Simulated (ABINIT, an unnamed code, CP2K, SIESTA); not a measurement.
BaC2 (P1, 3 atoms in the cell) computed with different codes at matched settings

Self-consistent single point.

```yaml
crystal:
  lattice:
    - [-2.20352, 2.20352, 3.63449]
    - [2.20352, -2.20352, 3.63449]
    - [2.20352, 2.20352, -3.63449]
  atoms:
    - { symbol: Ba, position: [0.99471, 0.00604, 0.98935] }
    - { symbol: C, position: [0.57533, 0.57106, 0.98132] }
    - { symbol: C, position: [0.42996, 0.42290, 0.02932] }
```

Shared settings, as the unnamed code writes them: kpoints.mp_grid.grid = 6 6 7; scf.occupations.method = fixed. Potentials and cutoffs stand in the table.

```csv
code,model,pressure (GPa),largest force (eV/Å),gap on the mesh (eV),cutoff
SIESTA,"GGA PBEsol, numerical atomic orbitals DZP, PseudoDojo PBEsol standard norm-conserving potentials (rewritten from UPF to PSML)",1.60,3.600,2.919,grid 300 Ry
ABINIT,"PBEsol, PAW (JTH v2.0 PBE PAW, files made for PBE)",-0.70,1.241,1.573,21 Ha
CP2K,"PBEsol, GPW, DZVP-MOLOPT-SR-GTH basis, GTH-PBE potentials (GTH_POTENTIALS)",-0.64,1.593,1.555,grid 500 Ry
unnamed code,"PBEsol, PAW files made with PBE",-1.40,1.112,1.600,default
```

Size of the force on each atom (eV/Å): Sizes of forces hide their directions.

```csv
code,Ba1,C2,C3
SIESTA,0.312,3.600,3.349
ABINIT,0.167,1.241,1.107
CP2K,0.166,1.593,1.458
unnamed code,0.155,1.112,0.992
```

Gaps are read on the mesh.

The spread over the programs that give each value: pressure within 3.00 GPa; largest force within 2.488 eV/Å; gap on the mesh within 1.364 eV.

SIESTA and CP2K use small atom-centred bases, whose incompleteness enters pressures, forces and empty levels differently from a plane-wave cutoff. The unnamed code's pressure is given at a fixed set of plane waves, as the other plane-wave codes print theirs; with its correction for the finite basis it is -1.30 GPa. In the pressure, SIESTA (by 2.65) lies more than 1 GPa from the median of the plane-wave programs. In the gap, SIESTA (by 1.332) lies more than 0.12 eV from the median of the plane-wave programs. In the force vectors, SIESTA (by 2.423) and CP2K (by 0.417) lie more than 0.08 eV/Å from the median of the plane-wave programs.

The starting cell comes from a database of computed structures (which also holds hypothetical and non-ambient phases and stackings), without a prior relaxation at this level. Its atoms were displaced at random from the sites of space group no. 139.

Keys are those of the unnamed code.
